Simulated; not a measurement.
All values below come from frozen-core CCSD(T)/cc-pVTZ // B3LYP-D3(BJ)/def2-TZVP.

Input for the program:
```yaml
crystal:
  periodic: [false, false, false]
  atoms:
    - { symbol: C, position_ang: [-2.030564, -0.420312, 0.18881] }
    - { symbol: C, position_ang: [-0.597529, 0.047864, 0.220654] }
    - { symbol: Si, position_ang: [0.760489, -1.21509, 0.627262] }
    - { symbol: C, position_ang: [2.219861, -0.549213, -0.392438] }
    - { symbol: C, position_ang: [-0.306448, 1.355692, 0.241706] }
    - { symbol: H, position_ang: [-2.221465, -1.014714, -0.709624] }
    - { symbol: H, position_ang: [-2.736029, 0.413913, 0.196085] }
    - { symbol: H, position_ang: [-2.251184, -1.070506, 1.039953] }
    - { symbol: H, position_ang: [2.216262, 0.51991, -0.612621] }
    - { symbol: H, position_ang: [2.134118, -1.072135, -1.357736] }
    - { symbol: H, position_ang: [3.184421, -0.838234, 0.0291] }
    - { symbol: H, position_ang: [-1.083559, 2.116898, 0.268997] }
    - { symbol: H, position_ang: [0.711626, 1.725924, 0.25985] }
basis:
  gaussian: { orbitals: cc-pVTZ }
correlation:
  method: ccsd_t
```

Output:

```
WARN dft: RAYON_NUM_THREADS=2 ignored (pool sized by the plan → 2); use --threads N
Functional definition: HF
1502 factors; integrals over basis functions are off by at most 1.1e-3 eV
mean field evaluation 1: about -12105.9009 eV, gradient 3.9e1 eV
mean field evaluation 2: about -12106.1628 eV, gradient 3.9e1 eV
mean field evaluation 4: about -12110.4979 eV, gradient 4.0e0 eV
mean field evaluation 8: about -12110.5791 eV, gradient 3.4e-1 eV
mean field evaluation 16: about -12110.5800 eV, gradient 3.0e-6 eV
mean field evaluation 32: about -12098.3093 eV, gradient 4.9e1 eV
mean field -12110.58000712 eV, -445.0556064158 hartree, gradient 2.9e-6 eV, S^2 0.000000; 1 other end points of the search recorded, 0 dependent functions left out; unrestricted orbitals would lower it
9 core orbitals not correlated
reference -12110.58000712 eV, -445.0556064158 hartree; 14, 14 occupied and 243, 243 virtual orbitals, 1502 factors
second order -21.26927101 eV of doubles, -0.00000000 eV of singles
cycle   1  -22.03561742 eV  change   -7.7e-1 eV  update   1.1e-1
cycle   2  -22.64518291 eV  change   -6.1e-1 eV  update   3.5e-2
cycle   3  -22.75492321 eV  change   -1.1e-1 eV  update   1.6e-2
cycle   4  -22.74715046 eV  change    7.8e-3 eV  update   5.2e-3
cycle   5  -22.74769326 eV  change   -5.4e-4 eV  update   2.2e-3
cycle   6  -22.74774757 eV  change   -5.4e-5 eV  update   8.4e-4
cycle   7  -22.74756100 eV  change    1.9e-4 eV  update   3.6e-4
cycle   8  -22.74767232 eV  change   -1.1e-4 eV  update   1.9e-4
cycle   9  -22.74769594 eV  change   -2.4e-5 eV  update   1.1e-4
cycle  10  -22.74762678 eV  change    6.9e-5 eV  update   5.5e-5
cycle  11  -22.74766965 eV  change   -4.3e-5 eV  update   2.2e-5
cycle  12  -22.74766875 eV  change    8.9e-7 eV  update   6.9e-6
perturbative correction -1.02481372 eV, -0.0376612097 hartree
Total energy: -12134.35248960 eV, -445.9292290332 hartree
```

Cost: roughly 7 core-minutes.
